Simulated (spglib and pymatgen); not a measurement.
```cif
data_Cs2F10Pd2Rb4
_chemical_formula_sum 'Cs2 Rb4 Pd2 F10'
_space_group_name_H-M_alt 'P4/mbm'
_space_group_IT_number 127
_space_group_name_Hall '-P 4 2ab'
_cell_length_a 7.74087
_cell_length_b 7.74087
_cell_length_c 6.54181
_cell_angle_alpha 90.000
_cell_angle_beta 90.000
_cell_angle_gamma 90.000
loop_
_atom_site_label
_atom_site_type_symbol
_atom_site_symmetry_multiplicity
_atom_site_Wyckoff_symbol
_atom_site_fract_x
_atom_site_fract_y
_atom_site_fract_z
_atom_site_occupancy
Cs1 Cs 2 a 0.00000 0.00000 0.00000 1
Rb1 Rb 4 h 0.17813 0.32187 0.50000 1
Pd1 Pd 2 d 0.00000 0.50000 0.00000 1
F1 F 8 k 0.37136 0.12864 0.21590 1
F2 F 2 b 0.50000 0.50000 0.50000 1
```

### Question
List the strongest reflections for neutron radiation (λ = 1.5401 Å).

### Answer
Simulated powder pattern, neutron, λ = 1.5401 Å (kinematic, ideal powder, no thermal factors, coherent scattering alone; the 30 strongest lines at most, above 1 %, up to 2θ = 90°):

```tsv
2θ (°)	I/Imax (%)	hkl
16.17	14	(110)
26.73	31	(201)
29.15	48	(211)
31.84	17	(112)
32.68	27	(220)
36.67	45	(310)
37.80	100	(212)
39.25	14	(311)
42.04	20	(320)
43.05	32	(222)
47.82	12	(203)
50.52	16	(411)
50.81	12	(322)
52.83	18	(420)
55.08	49	(402)
56.18	22	(004)
56.45	46	(313)+(412)
60.44	33	(422)+(323)
64.28	17	(403)
66.53	24	(224)+(521)
68.49	25	(440)
68.98	22	(314)
71.63	31	(522)
72.58	29	(531)+(324)
73.29	15	(600)
74.47	17	(610)+(115)
77.51	34	(532)
77.98	33	(215)+(620)
79.83	19	(602)+(523)
80.75	24	(424)+(541)
```

Coordinates from mp-8202 of the Materials Project (computed, not measured). By spglib and pymatgen, symprec 0.01 Å.
